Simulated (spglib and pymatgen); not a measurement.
A powder of Zr(CoGe)₆ is hexagonal.

Simulated powder pattern, Cu Kα, λ = 1.54184 Å (kinematic, ideal powder, no thermal factors, no anomalous dispersion; the 18 strongest lines at most, above 1 %, up to 2θ = 90°):

```csv
2θ (°),I/Imax (%)
35.07,8.5
35.75,73
40.92,33
41.52,58
43.04,100
47.38,27
48.08,84
50.95,17
52.10,21
55.45,14
64.24,13
64.79,5.7
67.75,14
69.27,23
75.75,35
76.26,13
85.11,28
89.90,6.9
```

Question: Assign Miller indices and find the cell.

Answer: Centring P, a = b = 5.0230 Å, c = 7.6753 Å, α = β = 90.00°, γ = 120.00°. Lines: 35.07° (0003), 35.75° (1 1 -2 0), 40.92° (1 0 -1 3), 41.52° (2 0 -2 0), 43.04° (1 1 -2 2), 47.38° (0004), 48.08° (2 0 -2 2), 50.95° (1 1 -2 3), 52.10° (1 0 -1 4), 55.45° (2 0 -2 3), 64.24° (3 0 -3 0), 64.79° (2 0 -2 4), 67.75° (2 1 -3 3), 69.27° (3 0 -3 2), 75.75° (2 2 -4 0), 76.26° (2 1 -3 4), 85.11° (1 1 -2 6), 89.90° (3 1 -4 3). The structure behind the pattern has space group P6/mmm (No. 191); the lines alone need not fix it.

Coordinates from mp-10359 of the Materials Project (computed, not measured). Analysis: spglib and pymatgen, 0.01 Å.
